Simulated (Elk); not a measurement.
Convergence study of the basis cutoff for PbS (I4mm, 2 atoms in the cell)

```
PbS
1.0
    0.00000     2.95515     2.95515
    2.95515     0.00000     2.95515
    2.95515     2.95515     0.00000
Pb S
1 1
Direct
  0.00846   0.00846   0.99154
  0.50000   0.50000   0.50000
```

Level of theory: PBEsol, all-electron FP-LAPW, Elk's shipped species files, default APW+lo basis in Elk.

Base settings: xctype = 22; swidth = 0.000734986 Ha; ngridk = 3 3 3; maxscl = 100.

The second cell is the first with its lattice scaled by 0.98.

The mesh stays at the base's, so the ladder's end is converged at best in this setting alone.

Only quantities that move along the ladder and can be compared are tabulated; the gap is left out on so coarse a mesh.

The starting cell has typed, rounded lattice constants, without a prior relaxation at this level. Its lattice was rescaled by up to half a per cent. One atom was moved a little off its site on purpose. Values depend on the basis (sphere radii, cutoffs, local orbitals), which need not be converged.

Steps (rgkmax): 4.14; 4.43; 4.7; 4.95; 5.19; 5.42; 5.86; 6.26; 6.64; 7.34; 7.67; 8.13; 8.57; 9.26.

Q: What is the coarsest rgkmax that holds the free energy within 5 meV/atom?

A: Not settled: the last two steps still differ by 3.3 meV/atom, over half the tolerance, so the ladder does not show it.

Q: What is the coarsest rgkmax that holds the energy of the compressed cell less the first within 1 meV/atom of the last step, with all finer ones?

A: 8.57; the step before is off by 1.6 meV/atom.

| rgkmax | free energy less the last step's (meV/atom) | energy of the compressed cell less the first (meV/atom) |
|---|---|---|
| 4.14 | 4000.81 | 348.33 |
| 4.43 | 2779.26 | -156.62 |
| 4.7 | 1960.62 | 138.25 |
| 4.95 | 1478.64 | -109.14 |
| 5.19 | 1103.93 | -67.25 |
| 5.42 | 780.84 | 68.31 |
| 5.86 | 427.44 | 26.66 |
| 6.26 | 259.71 | -22.65 |
| 6.64 | 134.96 | 17.64 |
| 7.34 | 42.19 | 8.69 |
| 7.67 | 22.62 | 9.85 |
| 8.13 | 8.89 | 10.52 |
| 8.57 | 3.34 | 9.31 |
| 9.26 | 0.00 | 8.95 |
